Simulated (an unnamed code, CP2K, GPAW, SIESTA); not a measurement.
**TiAu4 (P1, 5 atoms in the cell) computed with different codes at matched settings**

Self-consistent single point.

```yaml
crystal:
  lattice:
    - [-3.27483, 3.27483, 1.98183]
    - [3.27483, -3.27483, 1.98183]
    - [3.27483, 3.27483, -1.98183]
  atoms:
    - { symbol: Ti, position: [0.00165, 0.00838, 0.00351] }
    - { symbol: Au, position: [0.77043, 0.58874, 0.38596] }
    - { symbol: Au, position: [0.20975, 0.39311, 0.59471] }
    - { symbol: Au, position: [0.61094, 0.21606, 0.82646] }
    - { symbol: Au, position: [0.40723, 0.79371, 0.18935] }
```

All programs got the same cell, k-point mesh and kind of occupations (in the unnamed code's words: kpoints.mp_grid.grid = 5 5 4; scf.occupations.method = gaussian; scf.occupations.width = 0.272 eV); potentials, basis and cutoffs are each program's usual ones.

| code | model | pressure (GPa) | largest force (eV/Å) | k-points | cutoff |
|---|---|---|---|---|---|
| unnamed code | PBEsol, PAW files made with PBE | -3.31 | 0.903 | 51 | 420 eV |
| CP2K | PBEsol, GPW, DZVP-MOLOPT-SR-GTH basis, GTH-PBE potentials (GTH_POTENTIALS) | 3.31 | 1.159 | 51 | grid 600 Ry |
| GPAW | PBEsol, GPAW PAW datasets PBEsol (made by gpaw-setup) | -1.24 | 1.001 | 51 | 850 eV |
| SIESTA | GGA PBEsol, numerical atomic orbitals TZP, PseudoDojo PBEsol standard norm-conserving potentials (rewritten from UPF to PSML) | -6.40 | 1.124 | 53 | grid 350 Ry |

Size of the force on each atom (eV/Å): Sizes of forces hide their directions.

```csv
code,Ti1,Au2,Au3,Au4,Au5
unnamed code,0.381,0.903,0.516,0.637,0.531
CP2K,0.435,1.159,0.712,0.894,0.624
GPAW,0.404,1.001,0.594,0.735,0.565
SIESTA,0.412,1.124,0.687,0.853,0.592
```

The spread over the programs that give each value: pressure within 9.71 GPa; largest force within 0.256 eV/Å.

The starting cell comes from a database of computed structures (which also holds hypothetical and non-ambient phases and stackings), without a prior relaxation at this level. Its atoms were displaced at random from the sites of space group no. 87. On the unnamed code's run: Spin-orbit coupling is off. Spin polarisation is off. In the base run, with a pressure of about -3 GPa the cell is away from its equilibrium volume at this level.

Problem. Why do the programs differ, and what cannot be compared?

Solution. Differences of this kind can come from the potentials, where these differ, and from what each basis and cutoff leave unconverged. The valence holds different numbers of electrons (unnamed code 88, CP2K 56, GPAW 56, SIESTA 88). The zero of total energies and Fermi levels follows the potentials and each program's conventions, so they are not compared here. CP2K and SIESTA use small atom-centred bases, whose incompleteness enters pressures, forces and empty levels differently from a plane-wave cutoff. The unnamed code's pressure is given at a fixed set of plane waves, as the other plane-wave codes print theirs; with its correction for the finite basis it is -3.26 GPa. The programs reduce the same mesh by symmetry to different extents, which changes the work and not the result. In the force vectors, CP2K (by 0.218) and SIESTA (by 0.206) lie more than 0.08 eV/Å from the median of the plane-wave programs.

Left out of this page: Quantum ESPRESSO, ABINIT and FLEUR (stopped by limits of time or memory); Elk (not drawn, or without a comparable value).

Keys are those of the unnamed code.
